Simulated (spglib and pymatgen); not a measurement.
Space group R-3m, hexagonal axes (No. 166); a = 4.0167 Å, b = 4.0167 Å, c = 19.3267 Å, α = 90.00°, β = 90.00°, γ = 120.00°

```csv
atom,site,symmetry,x,y,z
Li,3b,-3m,0.0000,0.0000,0.5000
Er,3a,-3m,0.0000,0.0000,0.0000
Se,6c,3m,0.0000,0.0000,0.2496
```

Question: Expand the sites to the full conventional cell.

Answer: 12 atoms, in fractional coordinates:

| atom | x | y | z |
|---|---|---|---|
| Li | 0.0000 | 0.0000 | 0.5000 |
| Li | 0.3333 | 0.6667 | 0.1667 |
| Li | 0.6667 | 0.3333 | 0.8333 |
| Er | 0.0000 | 0.0000 | 0.0000 |
| Er | 0.3333 | 0.6667 | 0.6667 |
| Er | 0.6667 | 0.3333 | 0.3333 |
| Se | 0.0000 | 0.0000 | 0.2496 |
| Se | 0.0000 | 0.0000 | 0.7504 |
| Se | 0.3333 | 0.6667 | 0.4171 |
| Se | 0.3333 | 0.6667 | 0.9163 |
| Se | 0.6667 | 0.3333 | 0.0837 |
| Se | 0.6667 | 0.3333 | 0.5829 |

Structure: Materials Project mp-15797, relaxed with DFT. Analysis: spglib and pymatgen, 0.01 Å.
